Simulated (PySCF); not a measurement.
Gas-phase reaction: 4 SiH2F + 3 C4H10 (isobutane) ⇌ 4 (CH3)3SiF + H2

Computed with PySCF (xtb for GFN2) and rigid-rotor harmonic-oscillator thermochemistry at 1 bar. † marks an energy on the PBE0/def2-TZVP geometry and frequencies; other levels use their own. MP2 freezes the core. 6-31G* has spherical d functions here. Open shells (unrestricted): SiH2F (multiplicity 2); the rest are closed-shell singlets. GFN2 has no spin-polarisation term. B3LYP is the form with VWN-RPA correlation. SiH2F: computed as isolated molecules; such fragments, hydroxides, amides, oligomers or adducts are transient or little studied in the gas. MP2 isn't extrapolated to the basis-set limit; its ΔH°(298 K) is -1020.3 kJ in def2-SVP and -1139.6 kJ in def2-TZVPP. The harmonic model lacks anharmonicity and excited electronic states, which grow with temperature; levels with a mode under 35 cm⁻¹ are left out. Internal rotation in C4H10 (isobutane), (CH3)3SiF is treated as a harmonic vibration of one conformer, which makes the entropy rough.

```
level               ΔE electronic, kJ  ΔH°(298 K), kJ  ΔS°(298 K), J/K  ΔG°(2500 K), kJ
------------------  -----------------  --------------  ---------------  ---------------
B3LYP/def2-TZVP†                -1075           -1067             -337             -430
GFN2-xTB                         -376            -361             -280              174
HF/6-31G*                        -913            -912             -341             -270
MP2/def2-SVP†                   -1028           -1020             -337             -384
r2SCAN/def2-TZVP†               -1127           -1120             -337             -483
ωB97X-V/def2-TZVP†              -1148           -1140             -337             -504
```
ΔH° is lowest at ωB97X-V/def2-TZVP† and highest at GFN2-xTB. No reference value is set beside these.
